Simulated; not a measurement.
**Stack of Nb2NO2 MXene under W2CCl2 MXene, unshifted in a perpendicular field**

Wanted: the out-of-plane response of the stack of Nb2NO2 MXene under W2CCl2 MXene, unshifted. A positive field points along +c.

Program: an electronic-structure code. Level of theory: plane-wave DFT, PBE-D3(BJ), built-in PAW. Results are calculated unless marked as measured.

## 1. The structure

The cell holds 10 atoms: 2 O, 2 Nb, 1 N, 2 Cl, 2 W and 1 C. Cell: a = 3.102 Å, b = 3.102 Å, c = 58.361 Å, α = 90.0°, β = 90.0°, γ = 120.0°. Regions: layer 1: Nb2NO2 MXene, 5 atoms (2 O, 2 Nb and 1 N); layer 2: W2CCl2 MXene, 5 atoms (2 Cl, 2 W and 1 C). Vacuum lies along c.

## 2. Relaxation

The starting cell is a guess, so the in-plane lattice and the atoms are relaxed first, with the slab cut off from its images along the normal.

input.yaml reads:

```yaml
crystal:
  lattice:
    - [3.102242, 0.0, 0.0]
    - [-1.551121, 2.6866203807, 0.0]
    - [0.0, 0.0, 58.3613084416]
  atoms:
    - { symbol: O, position: [0.3333333333, 0.6666666667, 0.3829592001] }
    - { symbol: Nb, position: [0.6666666667, 0.3333333333, 0.4032495343], spin: 1.0 }
    - { symbol: "N", position: [0.0, 0.0, 0.4240667742] }
    - { symbol: Nb, position: [0.3333333333, 0.6666666667, 0.4448840141], spin: 1.0 }
    - { symbol: O, position: [0.6666666667, 0.3333333333, 0.4651743483] }
    - { symbol: Cl, position: [0.3333333333, 0.6666666667, 0.5165782678] }
    - { symbol: W, position: [0.6666666667, 0.3333333333, 0.5456790492] }
    - { symbol: C, position: [0.0, 0.0, 0.5668095338] }
    - { symbol: W, position: [0.3333333333, 0.6666666667, 0.5879400184] }
    - { symbol: Cl, position: [0.6666666667, 0.3333333333, 0.6170407999] }
  periodic: [true, true, false]
magnetization:
  spin_polarized: true
kpoints:
  mp_grid: { grid: [12, 12, 1] }
hamiltonian:
  xc: pbe
  dispersion: d3bj
scf:
  occupations: { method: fermi_dirac, width: 0.05 }
  convergence: { dr2_threshold: 1.0e-09 }
relax:
  f_tol: 0.004
  max_steps: 90
  cell: {}
output:
  write_potential: true
  write_density: true
  volumetric_format: npy
```

Started as:

```console
dft run input.yaml --threads 4 --pin off --max-ram 6144MiB --backend cpu --events-out ev --progress --plain --runs-dir out
```

Numbers of over 12 decimals in the logs are rounded to 6 here.

Log:

```text
Warning: relax.cell: scf.convergence.dr2_threshold = 1e-9 eV is looser than the 1.78616874638e-10 eV advised for a relaxation that steers and ends on the stress (1e-10 eV for each atom of the cell: 10, times the square of relax.cell.stress_2d_tol = 0.05 N/m over 23.7 Å (the atoms' height at the walk's start and 5 Å past either face), 2.113e-2 GPa, over a crystal's default 0.05). What an SCF threshold leaves in a stress goes as its square root, and in the free energy as the threshold itself, and one threshold admits the most on a small cell: [figures from the program's tests cut] Set scf.convergence.dr2_threshold to 1.78616874638e-10 eV or tighter. [rest of the remark cut]
Engine: dft, x86_64-unknown-linux-gnu
Pseudopotentials: kind: paw
Pseudopotential: O, paw, valence charge 6, recommended cutoff 420 eV (normal), O.paw
Pseudopotential: Nb, paw, valence charge 13, recommended cutoff 420 eV (normal), Nb.paw
Pseudopotential: N, paw, valence charge 5, recommended cutoff 420 eV (normal), N.paw
Pseudopotential: Cl, paw, valence charge 7, recommended cutoff 420 eV (normal), Cl.paw
Pseudopotential: W, paw, valence charge 14, recommended cutoff 420 eV (normal), W.paw
Pseudopotential: C, paw, valence charge 4, recommended cutoff 420 eV (normal), C.paw
Functional definition: PBE
  parameter kappa = 0.804
  parameter beta = 0.066725
  exchange = pbe_x(kappa = kappa, mu = beta*pi^2/3)
  correlation = pbe_c(beta = beta)
Crystal: 10 atoms, lattice volume = 486.415 Å³
Basis set: ecut = 420 eV, 9471 PW (Γ), exchange–correlation on 48×48×800 points (8 copies of the dense FFT grid, shifted against one another)
Bands: 56, of which v1, the nominal top of the filled ones, is band 45 counted from 1 (44 counted from 0)
Symmetry: 6 space group operations
Space group: P3m1 (ITA 156), of the structure as read, at distance tolerance 7.9e-5 Å
Magnetic group: BNS 156.49 (UNI 1279), of the structure as read, at distance tolerance 7.9e-5 Å
k-points: 19 of 144 (time reversal used)
Non-local potential: O, projectors of the file, l = 0: 2, l = 1: 2, l = 2: 1
Non-local potential: Nb, projectors of the file, l = 0: 3, l = 1: 2, l = 2: 2, l = 3: 1
Non-local potential: N, projectors of the file, l = 0: 2, l = 1: 2, l = 2: 1
Non-local potential: Cl, projectors of the file, l = 0: 2, l = 1: 2, l = 2: 2
Non-local potential: W, projectors of the file, l = 0: 3, l = 1: 2, l = 2: 2, l = 3: 1
Non-local potential: C, projectors of the file, l = 0: 2, l = 1: 2, l = 2: 1
PAW form: soft (Blöchl's): semilocal exchange-correlation on the pseudo side does not see the compensation charge
PAW one-centre angular grid: O, 110 points (default); XC on 64 Gauss nodes
PAW one-centre angular grid: Nb, 590 points (default); XC on 64 Gauss nodes
PAW one-centre angular grid: N, 110 points (default); XC on 64 Gauss nodes
PAW one-centre angular grid: Cl, 110 points (default); XC on 64 Gauss nodes
PAW one-centre angular grid: W, 590 points (default); XC on 64 Gauss nodes
PAW one-centre angular grid: C, 110 points (default); XC on 64 Gauss nodes
Starting moments: Σ|m| = 2 μB on 2 of 10 sites
Initial wavefunctions: pseudopotential atomic-orbital guess
Functional: x = pbe(κ = 0.804, μ = 0.219515), c = pbe(β = 0.066725)
SCF iter   1: F=—  HF=-33819.426452 eV  |F-HF|=—  |Δ(HF+E_count)|=         —  Δρ=4.14e-2 (↑4.14e-2 ↓3.93e-2)  dr2=1.06e2  dr2_m=1.58e-1  M=0.656 μB ∫|m|=0.746 μB  β_m=0.30  ethr=3.10e-3  ⟨swp⟩=13.3  Hψ=14737  notcnv=0  defer=4
Mixer restart at iter 1: flushing history
preconditioner: auto → LDOS  [metal: Δε(μ)=0.009 eV  Ē_g=10.510 eV  σ=0.050 eV  W_gap=0.05  n_scr=38 (ndim 8)  ℏωp=12.7 eV  f_vac=0.710  D(μ)=4.48/eV (n_scr^D=22)]
spin=Collinear: LDOS preconditioning applied to the charge; magnetization (m = ρ↑ − ρ↓) channel mixes plain (no charge-response kernel on spin).
SCF iter   2: F=—  HF=-33812.992122 eV  |F-HF|=—  |Δ(HF+E_count)|=    6.43e0  Δρ=2.46e-2 (↑2.46e-2 ↓2.33e-2)  dr2=5.25e1  dr2_m=9.48e-2  M=0.506 μB ∫|m|=0.642 μB  β_m=0.51  ethr=3.10e-3  ⟨swp⟩=4.7  Hψ=5924  notcnv=0  defer=75
SCF iter   3: F=—  HF=-33809.804313 eV  |F-HF|=—  |Δ(HF+E_count)|=    3.19e0  Δρ=4.74e-3 (↑4.05e-3 ↓4.74e-3)  dr2=6.17e-1  dr2_m=1.11e-2  M=0.259 μB ∫|m|=0.354 μB  β_m=0.57  ethr=3.10e-3  ⟨swp⟩=5.1  Hψ=6133  notcnv=0  defer=71
SCF iter   4: F=—  HF=-33809.803196 eV  |F-HF|=—  |Δ(HF+E_count)|=   1.12e-3  Δρ=1.76e-3 (↑1.76e-3 ↓1.39e-3)  dr2=4.72e-2  dr2_m=5.26e-3  M=0.169 μB ∫|m|=0.237 μB  β_m=0.63  ethr=6.93e-4  ⟨swp⟩=3.6  Hψ=4377  notcnv=0  defer=62
SCF iter   5: F=—  HF=-33809.837633 eV  |F-HF|=—  |Δ(HF+E_count)|=         —  Δρ=1.23e-3 (↑1.23e-3 ↓1.00e-3)  dr2=2.76e-2  dr2_m=4.46e-3  M=0.037 μB ∫|m|=0.074 μB  β_m=0.63  ethr=5.31e-5  ⟨swp⟩=3.1  Hψ=4953  notcnv=0  defer=62
SCF iter   6: F=—  HF=-33809.837167 eV  |F-HF|=—  |Δ(HF+E_count)|=   4.66e-4  Δρ=5.79e-4 (↑5.79e-4 ↓5.24e-4)  dr2=4.21e-3  dr2_m=1.19e-3  M=0.021 μB ∫|m|=0.050 μB  β_m=0.81  ethr=3.10e-5  ⟨swp⟩=1.6  Hψ=2587  notcnv=0  defer=62
SCF iter   7: F=—  HF=-33809.838037 eV  |F-HF|=—  |Δ(HF+E_count)|=   8.70e-4  Δρ=1.52e-4 (↑1.52e-4 ↓1.38e-4)  dr2=4.12e-4  dr2_m=3.91e-5  M=0.002 μB ∫|m|=0.010 μB  β_m=0.91  ethr=4.73e-6  ⟨swp⟩=3.1  Hψ=4536  notcnv=0  defer=62
SCF iter   8: F=—  HF=-33809.838017 eV  |F-HF|=—  |Δ(HF+E_count)|=   1.98e-5  Δρ=7.14e-5 (↑6.98e-5 ↓7.14e-5)  dr2=8.42e-5  dr2_m=1.44e-6  M=-0.000 μB ∫|m|=0.001 μB  β_m=0.81  ethr=4.63e-7  ⟨swp⟩=3.2  Hψ=4860  notcnv=0  defer=62
SCF iter   9: F=—  HF=-33809.838002 eV  |F-HF|=—  |Δ(HF+E_count)|=   1.49e-5  Δρ=1.79e-5 (↑1.79e-5 ↓1.21e-5)  dr2=4.20e-6  dr2_m=6.40e-7  M=0.000 μB ∫|m|=0.001 μB  β_m=0.87  ethr=9.46e-8  ⟨swp⟩=3.2  Hψ=4488  notcnv=0  defer=62
SCF iter  10: F=—  HF=-33809.838002 eV  |F-HF|=—  |Δ(HF+E_count)|=   5.96e-7  Δρ=5.49e-6 (↑4.85e-6 ↓5.49e-6)  dr2=1.75e-6  dr2_m=3.28e-8  M=-0.000 μB ∫|m|=0.000 μB  β_m=0.76  ethr=4.72e-9  ⟨swp⟩=3.4  Hψ=5011  notcnv=0  defer=62
SCF iter  11: F=—  HF=-33809.838002 eV  |F-HF|=—  |Δ(HF+E_count)|=   6.04e-8  Δρ=2.15e-6 (↑2.15e-6 ↓2.10e-6)  dr2=3.69e-7  dr2_m=5.80e-9  M=-0.000 μB ∫|m|=0.000 μB  β_m=0.75  ethr=1.96e-9  ⟨swp⟩=2.9  Hψ=3577  notcnv=0  defer=62
SCF iter  12: F=—  HF=-33809.838003 eV  |F-HF|=—  |Δ(HF+E_count)|=   4.13e-8  Δρ=8.64e-7 (↑5.21e-7 ↓8.64e-7)  dr2=5.35e-8  dr2_m=8.14e-10  M=-0.000 μB ∫|m|=0.000 μB  β_m=0.86  ethr=4.15e-10  ⟨swp⟩=2.7  Hψ=3578  notcnv=0  defer=62
[...]
relax step  14: F+E_penalty+E_count = -33810.79559276 eV  Δ(F+E_penalty+E_count) = +3.816e-4 eV  max|allowed force component| = 2.454e-2 eV/Å  Δτ_max = 0.0062 Å  P = -0.137 N/m  Ω = 512.621 Å³  energy of the carried Pulay correction = -5.791e-4 eV  fix = [c, alpha, beta]  reactions: c -0.000 N/m  (8 SCF iters, accepted)
relax step  15: F+E_penalty+E_count = -33810.79559398 eV  Δ(F+E_penalty+E_count) = -1.220e-6 eV  max|allowed force component| = 1.076e-3 eV/Å  Δτ_max = 0.0043 Å  P = -0.001 N/m  Ω = 512.699 Å³  energy of the carried Pulay correction = -6.184e-4 eV  fix = [c, alpha, beta]  reactions: c -0.000 N/m  (9 SCF iters, accepted)
iter 1 solved again at ethr=2.83e-7 eV; its pass at ethr=3.10e-3 eV (dr2=2.52e-4 eV) is discarded
SCF iter   1: F=—  HF=-33810.796229 eV  |F-HF|=—  |Δ(HF+E_count)|=         —  Δρ=9.16e-6 (↑9.16e-6 ↓9.16e-6)  dr2=1.37e-7  dr2_m=3.25e-12  M=-0.000 μB ∫|m|=0.000 μB  β_m=0.65  ethr=2.83e-7  ⟨swp⟩=7.1  Hψ=25714  notcnv=0
eigensolver tolerance schedule: the retry pair's looser diagonalisation over-reported the residual by 1834.24 of it (diagonalisation noise at 0.20 of the residual, at the tolerance the schedule requests for it); recorded, not acted on — ethr = c·dr2/N_el stays at c = 1.0e-1
preconditioner: auto → LDOS  [metal: Δε(μ)=0.026 eV  Ē_g=9.377 eV  σ=0.050 eV  W_gap=0.13  n_scr=34 (ndim 8)  ℏωp=12.4 eV  f_vac=0.726  D(μ)=5.79/eV (n_scr^D=26)]
spin=Collinear: LDOS preconditioning applied to the charge; magnetization (m = ρ↑ − ρ↓) channel mixes plain (no charge-response kernel on spin).
SCF iter   2: F=—  HF=-33810.796077 eV  |F-HF|=—  |Δ(HF+E_count)|=   1.52e-4  Δρ=3.24e-6 (↑3.24e-6 ↓3.24e-6)  dr2=1.84e-8  dr2_m=7.75e-13  M=-0.000 μB ∫|m|=0.000 μB  β_m=0.52  ethr=1.54e-10  ⟨swp⟩=6.3  Hψ=9064  notcnv=0
SCF iter   3: F=—  HF=-33810.796142 eV  |F-HF|=—  |Δ(HF+E_count)|=   6.50e-5  Δρ=1.53e-6 (↑1.53e-6 ↓1.53e-6)  dr2=2.84e-9  dr2_m=3.05e-13  M=-0.000 μB ∫|m|=0.000 μB  β_m=0.67  ethr=2.07e-11  ⟨swp⟩=4.2  Hψ=5235  notcnv=0
SCF iter   4: F=-33810.796178 eV  HF=-33810.796177 eV  |F-HF|=1.50e-6  |Δ(HF+E_count)|=   3.48e-5  Δρ=1.63e-7 (↑1.63e-7 ↓1.63e-7)  dr2=5.05e-10  dr2_m=3.05e-14  M=-0.000 μB ∫|m|=0.000 μB  ethr=1.12e-12  ⟨swp⟩=17.1  Hψ=22764  notcnv=0
the starting moments were not kept: the SCF closed with an absolute magnetisation of 5.5e-7 μB, where they sum to 2 μB in size (2 sites). That is at most 0.1 of that sum. Measured as dr2_m measures the in/out step, that magnetisation stands 2.1e-14 eV from none, at or under the dr2_threshold of 1.0e-9 eV: it is no larger than a step whose dr2_m would equal this threshold.
SCF 16 converged in 4 iterations: F = -33810.796178 eV  dr2 = 5.05e-10
relax step  16: F+E_penalty+E_count = -33810.79617845 eV  Δ(F+E_penalty+E_count) = -5.845e-4 eV  max|allowed force component| = 1.092e-3 eV/Å  Δτ_max = 0.0000 Å  P = +0.004 N/m  Ω = 512.699 Å³  fix = [c, alpha, beta]  reactions: c +0.000 N/m  stress off target by 4.07e-3 N/m on what of the cell is left free  SCF on the basis re-selected at this cell (its energy is not comparable with the rows above)  (4 SCF iters)
basis re-selected at this cell: Δ(F+E_penalty+E_count) = -5.845e-4 eV, ΔP = +0.005 N/m vs the last step (what re-selecting the basis moved, of the pressure what is left beyond the Pulay correction that the steps carried, after the strain that the cell walked since its last selection, with what the two solves' SCF thresholds leave and, on support functions, any second-order correction that the steps lacked; it is no m [...]
WARN: The output density's exchange-correlation potential varies sharply where the density is thin. Do not read a vacuum level from v_tot or v_xc, or from such a field of the output density. On a cell that repeats whose density bears no net charge and no dipole along the vacuum's axis use v_es (v_loc + v_h of the components); under efield.dipole_correction with no amplitude use v_es + v_field, which holds any externa [...]
SCF converged after 4 iterations
Magnetization: -0.0000 μB (44.5000 up, 44.5000 down)
Absolute magnetization: 0.0000 μB (∫|ρ↑−ρ↓|, with the PAW one-centre terms)
Spin contamination: 0.0000 ħ² per cell (⟨S²⟩ above its minimum at these occupations)
Per-site moments (μB) at R_I (Å): [(1.57723123169688e-8, 0.872040), (-9.288257242339067e-8, 0.872040), (-9.830314263904308e-9, 0.900594), (-6.710430212243121e-8, 0.876361), (-3.5597530379549245e-8, 0.876361), (1.3517309000253733e-9, 1.081125), (1.0877248536670763e-8, 0.867960), (-1.6528999963326063e-8, 0.863595), (5.5489599561870045e-8, 0.863595), (5.434577223047887e-9, 1.092291)]
Free energy (F): -33810.796178 eV
Harris-Foulkes:  -33810.796177 eV  (|F-HF|=1.50e-6)
Internal energy: -33810.749146 eV  (E = F + TS)
E sigma→0 (E₀):  -33810.772662 eV
Entropy (-TS):   -0.047032 eV (-4.703 meV/atom)
Fermi energy:    -4.883591 eV
--- Per-component energies (eV) ---
  E_band       = -2255.397302
  E_kinetic    = 2592.351361
  E_local      = -794658.894100  (includes V_loc(G=0)·N_el)
  E_nonlocal   = 463.109417
  E_hartree    = 395689.077465
  E_xc         = -1358.155032
  E_vxc        = -1476.318627  (∫ρ·V_xc dr)
  E_paw        = -25131.338700  (= ΣΔE_a)
  E_vpaw       = -553.809633  (= ΣTr[D̂ρ^β])
  E_aug_tail   = 0.005035  (compensation charges beyond the density's cutoff)
  E_ewald      = 388596.259180
  E_disp       = -3.163771  (pairwise vdW)
  E_smearing   = -0.047032  (= −TS)
  E_closure    = -0.000000  (closes the sum)
  Σ components = -33810.796178   (vs F -33810.796178, Δ=0.00e0)
--- Forces (eV/Å), atoms counted from 1 ---
  atom   1  O      0.00000000     0.00000000     0.00005622
  atom   2  Nb     0.00000000     0.00000000     0.00073310
  atom   3  N      0.00000000    -0.00000000    -0.00041804
  atom   4  Nb     0.00000000    -0.00000000     0.00029887
  atom   5  O      0.00000000    -0.00000000     0.00062604
  atom   6  Cl     0.00000000    -0.00000000    -0.00037269
  atom   7  W      0.00000000    -0.00000000     0.00014991
  atom   8  C      0.00000000    -0.00000000    -0.00010429
  atom   9  W      0.00000000     0.00000000    -0.00109209
  atom  10  Cl     0.00000000     0.00000000     0.00011790
  max |Σ_I F_I| component: 5.08e-6 eV/Å
--- 2D stress c σ (N/m, compression-positive) ---
        0.004074       0.000000       0.000000
        0.000000       0.004074      -0.000000
        0.000000      -0.000000       0.000000
  P = ½ c Tr σ = 0.0041 N/m
--- Band table (eV; the first three rows and the last of 38) ---
  k-point 0 ↑: bands = [... 41 lower, -8.0129, -6.1862, -6.1862, -6.1652, -4.9751, -4.7389, -4.7389, -3.9538, ... 7 higher]
  k-point 1 ↑: bands = [... 41 lower, -7.6358, -6.1443, -6.0565, -5.8907, -5.0722, -4.9939, -4.7243, -3.8142, ... 7 higher]
  k-point 2 ↑: bands = [... 41 lower, -7.2051, -6.1756, -6.1204, -5.3377, -5.2691, -4.8455, -4.6580, -3.6615, ... 7 higher]
  k-point 18 ↓: bands = [... 41 lower, -6.7445, -6.7180, -4.9200, -4.9148, -4.8920, -3.9966, -3.8018, -3.7396, ... 7 higher]
  the weakly bound empty levels are not read free of the cell's end (no_gap_told)
--- Relaxed structure (14 steps of the walk, 13 accepted, 2 SCFs on fresh bases) ---
  F+E_penalty+E_count = -33810.79617845 eV   max|allowed force component| = 1.092e-3 eV/Å   (the final SCF, on the basis selected at the relaxed cell)
  cell:  # Å, volume = 512.6991 Å³
    - [3.184956, 0, 0]
    - [-1.592478, 2.758253, 0]
    - [0, 0, 58.3613084416]
  atoms:
    - { symbol: O, position: [0.333333, 0.666667, 0.390141] }
    - { symbol: Nb, position: [0.666667, 0.333333, 0.408012] }
    - { symbol: N, position: [0, 0, 0.428223] }
    - { symbol: Nb, position: [0.333333, 0.666667, 0.448390] }
    - { symbol: O, position: [0.666667, 0.333333, 0.466623] }
    - { symbol: Cl, position: [0.333333, 0.666667, 0.513094] }
    - { symbol: W, position: [0.666667, 0.333333, 0.545094] }
    - { symbol: C, position: [0, 0, 0.562619] }
    - { symbol: W, position: [0.333333, 0.666667, 0.579769] }
    - { symbol: Cl, position: [0.666667, 0.333333, 0.612417] }
```

It took 8.1 min on 4 threads of Intel Xeon Platinum 8375C at 2.90GHz (Ice Lake), shared host; peak memory 1.8 GiB; 31 min of CPU time.

Step by step:

```tsv
step	energy less that of the first step (eV)	largest force component (eV/Å)	volume (Å³)
1	0.0000	1.7823	486.41
2	-0.4301	0.9522	481.78
3	-0.5141	0.9688	478.52
4	-0.7054	0.8977	482.42
5	-0.8593	0.4843	493.25
6	-0.9383	0.2114	508.91
7	-0.9354	0.4526	512.23
8	-0.9407	0.0828	510.11
9	-0.9410	0.0141	510.74
10	-0.9408	0.0085	511.30
11	-0.9407	0.0067	511.46
12	-0.9407	0.0009	511.46
13*	-0.9580	0.0010	511.46
14	-0.9576	0.0245	512.62
15	-0.9576	0.0011	512.70
16*	-0.9582	0.0011	512.70
```

Relaxation steps marked * repeat the geometry before them on a plane-wave basis chosen anew for their cell, so energy and pressure can jump there. Relaxation step 7 was tried and not accepted.

Forces are held to the 6 operations that the run works with; a distortion that breaks them can't arise in this run.

```tsv
cell as run	before	after	change
a (Å)	3.102	3.185	+2.7 %
b (Å)	3.102	3.185	+2.7 %
```

The atoms that moved most (Å, along periodic axes as changes of fractional coordinates times the final cell, across vacuum about the mean position):

```tsv
atom	dx	dy	dz	length
W9	0.000	0.000	-0.477	0.477
O1	0.000	0.000	0.419	0.419
Nb2	0.000	0.000	0.278	0.278
Cl10	0.000	0.000	-0.270	0.270
C8	0.000	0.000	-0.245	0.245
N3	0.000	0.000	0.243	0.243
Nb4	0.000	0.000	0.205	0.205
Cl6	0.000	0.000	-0.203	0.203
```

This step gave:

```
energy at zero smearing : -33810.7727 eV
```

The lattice constant a goes from 3.102 to 3.185 Å.

(Continued in part 2 of 3.)

[Logs are printed without paths, hosts, clocks, repeated set-up lines and the standing remarks that a program may print on its own settings, such as how far it seeks lower states.]

[Hosts, paths, dates, database ids (printed as entryN), source tags and the programs' standing remarks are cut or masked in the printed files.]

[Maps of the electrostatic potential energy from the program leave out the sawtooth potential of an applied field or a dipole correction, so their vacuum need not be flat; planar profiles and work functions include it.]
